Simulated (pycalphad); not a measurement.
An equivalent pycalphad script:

```python
from pycalphad import Database, equilibrium, calculate, variables as v
import numpy as np
db = Database('COST507.tdb')
comps = ['TI', 'AL', 'VA']
phases = ['AL11TI5', 'AL2TI', 'AL3M_D022', 'ALM_D019', 'ALTI', 'BCC_A2', 'FCC_A1', 'HCP_A3', 'LIQUID']
eq = equilibrium(db, comps, phases, {v.X('AL'): 0.0053, v.T: np.arange(2100, 499, -50), v.P: 101325, v.N: 1}, output=['HM', 'SM'])
```

Computed with pycalphad from the COST 507 light-alloy database (1999), at 1 atm. These are 1990s assessments: newer ones move some temperatures and phases. Amounts are mole fractions of atoms. Kinetics are ignored, which matters at the lower temperatures.

Results at three of the temperatures:

```
T = 1650.00 K, P = 101325 Pa, N = 1 mol of atoms
G = -95382 J/mol, H = 44874 J/mol, S = 85.00 J/(mol K)  (SER reference)
chemical potentials (J/mol): Ti -94787, Al -206977
phase             fraction      x(Ti)      x(Al)
BCC_A2              1.0000     0.9947     0.0053
```

```
T = 1500.00 K, P = 101325 Pa, N = 1 mol of atoms
G = -82864 J/mol, H = 39962 J/mol, S = 81.88 J/(mol K)  (SER reference)
chemical potentials (J/mol): Ti -82272, Al -193991
phase             fraction      x(Ti)      x(Al)
BCC_A2              1.0000     0.9947     0.0053
```

```
T = 1450.00 K, P = 101325 Pa, N = 1 mol of atoms
G = -78796 J/mol, H = 38379 J/mol, S = 80.81 J/(mol K)  (SER reference)
chemical potentials (J/mol): Ti -78205, Al -189766
phase             fraction      x(Ti)      x(Al)
BCC_A2              1.0000     0.9947     0.0053
```

Changes of the phase set, refined by bisection:

| T (°C) | phases above | phases below |
|---|---|---|
| 1669.7 | liquid | bcc + liquid |
| 1669.4 | bcc + liquid | bcc |
| 890.3 | bcc | bcc + hcp |
| 887.2 | bcc + hcp | hcp |

BCC_A2 is bcc.
